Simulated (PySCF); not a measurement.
Gas-phase reaction: GeO₂ + 2 F₂O + 3 GeCl₄ = 4 GeCl₃ + 4 FO

Energies from PySCF (xtb for GFN2), thermal terms from the rigid-rotor harmonic-oscillator model, ideal gas at 1 bar. † marks an energy on the PBE0/def2-TZVP geometry and frequencies; other levels use their own. MP2 freezes the core. 6-31G* has spherical d functions here. Open shells (unrestricted): GeCl₃ (multiplicity 2), FO (multiplicity 2); the rest are closed-shell singlets. GFN2 has no spin-polarisation term. Spin-orbit splitting is ignored; it lowers the true energy and changes the entropy of FO. B3LYP is the form with VWN-RPA correlation. Ge: all electrons, no relativistic terms. GeO₂, GeCl₃: computed as isolated molecules; such fragments, hydroxides, amides, oligomers or adducts are transient or little studied in the gas. MP2 isn't extrapolated to the basis-set limit.

```
level               ΔH°(298 K), kJ
------------------  --------------
B3LYP/6-31G*                   796
BLYP/def2-TZVP†                858
GFN2-xTB                         …
HF/def2-TZVP†                    …
MP2/def2-TZVPP†               1192
PBE/def2-TZVP†                   …
r2SCAN/def2-TZVP†                …
LDA/def2-TZVP†                1125
ωB97M-V/def2-TZVP†             953
```

Question: Fill in the missing entries.

Answer: 
- GFN2-xTB, ΔH°(298 K), kJ: 1307
- HF/def2-TZVP†, ΔH°(298 K), kJ: 412
- PBE/def2-TZVP†, ΔH°(298 K), kJ: 925
- r2SCAN/def2-TZVP†, ΔH°(298 K), kJ: 911
